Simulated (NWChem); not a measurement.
Species: C₂H₄F₂Si; SMILES F[SiH](F)C=C

```xyz
9

Si    -0.0226     0.5109    -0.3952
F      1.4866     0.4953     0.1603
F     -0.8453     1.5790     0.4814
C     -0.7255    -1.1854    -0.1825
C      0.0031    -2.1837     0.3356
H     -0.0086     1.0039    -1.7897
H     -1.7521    -1.3894    -0.4907
H      1.0306    -2.0313     0.6587
H     -0.3921    -3.1903     0.4617
```
Atoms are numbered in this order, from 1.

Program: NWChem. Medium grid unless said otherwise, to which SCAN and Minnesota functionals are sensitive. All runs use the structure optimised with B3LYP/6-31G* (spherical d).

Q: Order these by “highest occupied level (eV)”, lowest first: r2SCAN/def2-TZVP; PBE/def2-TZVP; PW6B95/def2-TZVP; B3LYP/def2-TZVP; TPSSh/def2-TZVP.

A: PW6B95/def2-TZVP (-8.66), B3LYP/def2-TZVP (-8.33), TPSSh/def2-TZVP (-7.88), r2SCAN/def2-TZVP (-7.66), PBE/def2-TZVP (-7.44)
